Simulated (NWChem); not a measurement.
# CH5ClOSi2; SMILES Cl[Si@H]1CO[SiH2]1

```xyz
10

Cl     0.1739     2.2969    -0.2922
Si    -0.1190     0.4431     0.6244
C     -1.4479    -0.7163    -0.1830
O     -0.6662    -1.9300    -0.3109
Si     0.9817    -1.5034    -0.0761
H     -0.3179     0.6966     2.0947
H     -2.3496    -0.9120     0.4378
H     -1.7906    -0.3456    -1.1757
H      1.7829    -1.4465    -1.3511
H      1.6597    -2.4571     0.8695
```
Atoms are numbered in this order, from 1.

Computed with NWChem. Pople sets run with spherical d functions. Medium grid unless said otherwise, to which SCAN and Minnesota functionals are sensitive. All runs use the structure optimised with PBE-D3(BJ)/def2-SVP. Total energies of different functionals are on different scales.

```
level                               energy (Ha)  highest occupied level (eV)  orbital gap (eV)  dipole (D)
----------------------------------  -----------  ---------------------------  ----------------  ----------
B3LYP/6-31G*                         -1155.5566                        -7.49              6.80        0.91
PBE/6-31G*                           -1154.8799                        -6.35              4.95        0.84
M06-L/6-31G*                         -1155.4848                        -6.70              5.71        0.95
RPBE/6-31G*                          -1155.3999                        -6.33              5.00        0.83
LDA (Slater exchange, VWN5)/6-31G*   -1150.7857                        -6.42              4.81        0.84
SCAN/6-31G*                          -1155.5416                        -6.71                 ?        0.89
revPBE/6-31G*                        -1155.2613                        -6.33              5.02        0.84
M06-2X/6-31G*                        -1155.3856                        -8.83              9.05        1.03
N12/6-31G*                           -1155.3850                        -6.24              5.05        0.86
```

Problem. Fill in the missing entries.

Solution. 
- SCAN/6-31G*, orbital gap (eV): 5.53
